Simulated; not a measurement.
Worked example: relaxation of the atoms of AgCl (I4mm, 2 atoms in the cell) in the unnamed code.

Computed with PBE (plane waves, PAW; the unnamed code).

The change in words: one atom moved by 0.15 angstrom; relax: default → atoms; relax.f_tol: default → 0.05 eV/Å. Reference geometry:
```yaml
crystal:
  lattice:
    - [0.00000, 2.76112, 2.76112]
    - [2.76112, 0.00000, 2.76112]
    - [2.76112, 2.76112, 0.00000]
  atoms:
    - { symbol: Ag, position: [0.00000, 0.00000, 0.00000] }
    - { symbol: Cl, position: [0.50000, 0.50000, 0.50000] }
```

Reference input (self-consistent single point, DFT, PBE, plane waves, default PAW files): basis.ecutwfc = 30.9 Ry; kpoints.mp_grid.grid = 8 8 8; hamiltonian.xc = pbe; hamiltonian.pseudopotentials = {kind: paw} (the program's default PAW files); scf.occupations.method = fermi_dirac; scf.occupations.width = 0.0015 Ry. This run's input differs from it in these lines:

```diff
@@ -6,3 +6,3 @@
   atoms:
-    - { symbol: Ag, position: [0.000000, 0.000000, 0.000000] }
+    - { symbol: Ag, position: [0.027163, 0.027163, -0.027163] }
     - { symbol: Cl, position: [0.500000, 0.500000, 0.500000] }
@@ -17,2 +17,4 @@
   occupations: { method: fermi_dirac, width: 0.0015 Ry }
+relax:
+  f_tol: 0.05
 output:
```

Output, abridged:

```
   [... SCF lines of the steps left out ...]
relax step   1: F+E_penalty+E_count = -8670.86910082 eV  Δ(F+E_penalty+E_count) = +0.000e0 eV  max|allowed force component| = 2.205e-1 eV/Å  Δτ_max = 0.0000 Å  (6 SCF iters, dr2 threshold 6.25e-5 eV, accepted)
relax step   2: F+E_penalty+E_count = -8670.87736400 eV  Δ(F+E_penalty+E_count) = -8.263e-3 eV  max|allowed force component| = 1.418e-1 eV/Å  Δτ_max = 0.0230 Å  (5 SCF iters, dr2 threshold 3.04e-6 eV, accepted)
relax step   3: F+E_penalty+E_count = -8670.88446941 eV  Δ(F+E_penalty+E_count) = -7.105e-3 eV  max|allowed force component| = 5.244e-3 eV/Å  Δτ_max = 0.0500 Å  (6 SCF iters, accepted)
the relaxation is at rest under the 8 symmetry operations that the run kept from its start: a minimum is not shown …
Free energy (F): -8670.884469 eV
Internal energy: -8670.884469 eV  (E = F + TS)
E sigma→0 (E₀):  -8670.884469 eV
Fermi energy:    8.805397 eV
--- Forces (eV/Å), atoms counted from 1 ---
  atom   1  Ag     0.00000000     0.00000000    -0.00523709
  atom   2  Cl     0.00000000     0.00000000     0.00525093
--- Stress (GPa, compression-positive) ---
        2.289171       0.000000       0.000000
        0.000000       2.289171       0.000000
        0.000000       0.000000       2.290012
  P = ⅓ Tr σ = 2.2895 GPa (22.895 kbar)
  The stress holds the Pulay correction. Without it, at fixed plane waves, as pw.x and ABINIT print it: P = 2.2512 GPa
--- Relaxed structure (3 steps of the walk, 3 accepted, 0 SCFs on fresh bases) ---
  F+E_penalty+E_count = -8670.88446941 eV   max|allowed force component| = 5.244e-3 eV/Å
  atoms:
    - { symbol: Ag, position: [0.013959588088382819, 0.013959588088382819, -0.013959588088382819] }
    - { symbol: Cl, position: [0.5132034119116172, 0.5132034119116172, 0.4867965880883828] }
```

The run converged.  The full log also holds: “iter 4 did not close the SCF: its close was put off for the readings that it lacked (scf_convergence_deferred on its scf_iter line)”.

Summary of the result:
| Quantity | Result |
|---|---|
| Free energy E − TS (on the zero of these files) | -8670.8845 eV |
| Top of the valence band (on the code's own zero) | 8.33 eV |
| Gap on the k-point mesh | 0.91 eV |
| Pressure | 2.29 GPa |
| Largest force (vector length) | 0.005 eV/Å |
| Relaxation steps | 3 |

The starting cell has typed, rounded lattice constants, without a prior relaxation at this level. Its lattice was rescaled by up to half a per cent. For this run, on top of that: one atom moved by 0.15 angstrom. The relaxation keeps the symmetry of its start, so its end need not be a minimum. The unnamed code's pressure includes its estimate of the finite-basis (Pulay) stress.

Keys are those of the unnamed code.
